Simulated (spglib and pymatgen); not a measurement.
The cell below is in an arbitrary setting: basis, origin, orientation and order of atoms are not standard.

```
CELL_PARAMETERS angstrom
      0.00000     0.00000     9.82334
     10.30740    -4.32799     9.82334
      0.00000     4.32799    -9.82334
ATOMIC_POSITIONS crystal
  Br 0.65106 0.79330 0.13994
  Br 0.10632 0.29330 0.63994
  Br 0.06176 0.79330 0.13994
  Br 0.51702 0.29330 0.63994
  Cu 0.30164 0.14228 0.48892
  Cu 0.30164 0.44432 0.79096
  Cu 0.86644 0.94432 0.29096
  Cu 0.86644 0.64228 0.98892
  Hg 0.08404 0.04330 0.88994
  Hg 0.08404 0.54330 0.38994
  Hg 0.79395 0.79330 0.63994
  Hg 0.37413 0.29330 0.13994
  Se 0.82462 0.04099 0.88763
  Se 0.82462 0.54561 0.39225
  Se 0.34346 0.54099 0.38763
  Se 0.34346 0.04561 0.89225
```

**Question.** What is the symmetry of this crystal? Give space group, standard cell and sites.

**Answer.** Orthorhombic, point group mmm, Pearson symbol oP16; the primitive cell holds 16 atoms. Sites, in one of the equivalent choices of origin:

Space group Pmma (No. 51); a = 10.307 Å, b = 4.328 Å, c = 9.823 Å, α = 90.00°, β = 90.00°, γ = 90.00°

```json
[
 {"atom": "Cu", "site": "4i", "symmetry": ".m.", "x": "0.0990", "y": "0.0000", "z": "0.2176"},
 {"atom": "Hg", "site": "2f", "symmetry": "mm2", "x": "0.7500", "y": "0.5000", "z": "0.2099"},
 {"atom": "Hg", "site": "2d", "symmetry": ".2/m.", "x": "0.5000", "y": "0.5000", "z": "0.5000"},
 {"atom": "Se", "site": "4j", "symmetry": ".m.", "x": "0.5023", "y": "0.5000", "z": "0.2406"},
 {"atom": "Br", "site": "2e", "symmetry": "mm2", "x": "0.2500", "y": "0.0000", "z": "0.0223"},
 {"atom": "Br", "site": "2e", "symmetry": "mm2", "x": "0.2500", "y": "0.0000", "z": "0.4330"}
]
```

Structure: Materials Project mp-567720, relaxed with DFT. (spglib and pymatgen; tolerance 0.01 Å.)
